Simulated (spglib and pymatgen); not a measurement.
Total pair distribution g(r) of the ideal crystal, all pairs weighted alike, broadened by a Gaussian of σ = 0.08 Å:

(r (Å), g(r)): (2.6, 0.00); (2.7, 0.10); (2.8, 1.09); (2.9, 2.93); (3.0, 2.51); (3.1, 1.53); (3.2, 1.55); (3.3, 1.71); (3.4, 1.62); (3.5, 1.61); (3.6, 1.61); (3.7, 1.34); (3.8, 1.49); (3.9, 1.61); (4.0, 1.15); (4.1, 0.57); (4.2, 0.33); (4.3, 0.59); (4.4, 0.92); (4.5, 0.84); (4.6, 0.72); (4.7, 0.86); (4.8, 0.86); (4.9, 0.65); (5.0, 0.58); (5.1, 0.56); (5.2, 0.61); (5.3, 0.68); (5.4, 0.67); (5.5, 0.85); (5.6, 1.28); (5.7, 1.59); (5.8, 1.33); (5.9, 1.10); (6.0, 0.93)

Question: To which candidate does the pair distribution belong?
A) TlPb2Cl5, P2₁/c (No. 14), a = 8.9604 Å, b = 7.9639 Å, c = 12.5866 Å, α = γ = 90.00°, β = 90.13°
B) Tl3PbBr5, P2₁2₁2₁ (No. 19), a = 8.5531 Å, b = 9.1220 Å, c = 15.4933 Å, α = β = γ = 90.00°
C) TlPbF7, P2₁/c (No. 14), a = 8.7885 Å, b = 5.4584 Å, c = 12.2428 Å, α = γ = 90.00°, β = 117.38°
D) TlPdPb, Fmmm (No. 69), a = 5.9542 Å, b = 9.4631 Å, c = 9.8783 Å, α = β = γ = 90.00°

Answer: A, TlPb2Cl5, P2₁/c (No. 14), a = 8.9604 Å, b = 7.9639 Å, c = 12.5866 Å, α = γ = 90.00°, β = 90.13°

Other candidates: TlPdPb, DFT-relaxed, Materials Project mp-1216566; TlPbF7, DFT-relaxed, Materials Project mp-1208131; Tl3PbBr5, DFT-relaxed, Materials Project mp-27451.

Structure: Materials Project mp-27283, relaxed with DFT. By spglib and pymatgen, symprec 0.01 Å.
